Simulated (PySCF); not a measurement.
Gas-phase reaction: 2 GaBr + O = Ga2O + Br2

Energies from PySCF (xtb for GFN2), thermal terms from the rigid-rotor harmonic-oscillator model, ideal gas at 1 bar. † marks an energy on the PBE0/def2-TZVP geometry and frequencies; other levels use their own. MP2 and CCSD(T) freeze the core. Open shells (unrestricted): O (multiplicity 3, electronic degeneracy 9); the rest are closed-shell singlets. GFN2 has no spin-polarisation term. Spin-orbit splitting is ignored; it lowers the true energy and changes the entropy of O. Br, Ga: all electrons, no relativistic terms. MP2 isn't extrapolated to the basis-set limit; its ΔH°(298 K) is -245.8 kJ in def2-SVP and -283.6 kJ in def2-TZVPP. CCSD(T) isn't extrapolated to the basis-set limit; its ΔH°(298 K) is -216.0 kJ in def2-SVP and -245.5 kJ in def2-TZVPP. The harmonic model lacks anharmonicity and excited electronic states, which grow with temperature; levels with a mode under 35 cm⁻¹ are left out. Soft modes under 120 cm⁻¹ make the harmonic entropy rough for Ga2O.

| level | ΔE electronic, kJ | ΔH°(298 K), kJ | ΔS°(298 K), J/K | ΔG°(600 K), kJ |
|---|---|---|---|---|
| BLYP/def2-TZVP† | -283 | -279 | -133 | -199 |
| CCSD(T)/def2-SVP† | -220 | -216 | -133 | -136 |
| GFN2-xTB | -692 | -689 | -141 | -605 |
| HF/def2-TZVP† | -6 | -2 | -133 | 78 |
| MP2/def2-SVP† | -250 | -246 | -133 | -166 |
| MP2/def2-TZVPP† | -288 | -284 | -133 | -204 |
| PBE/def2-SVP | -299 | -295 | -129 | -217 |
| PBE0/def2-QZVP† | -252 | -247 | -133 | -168 |
| LDA/def2-TZVP† | -397 | -392 | -133 | -312 |
| ωB97M-V/def2-TZVP† | -264 | -259 | -133 | -179 |
ΔH° is lowest at GFN2-xTB and highest at HF/def2-TZVP†. No reference value is set beside these.
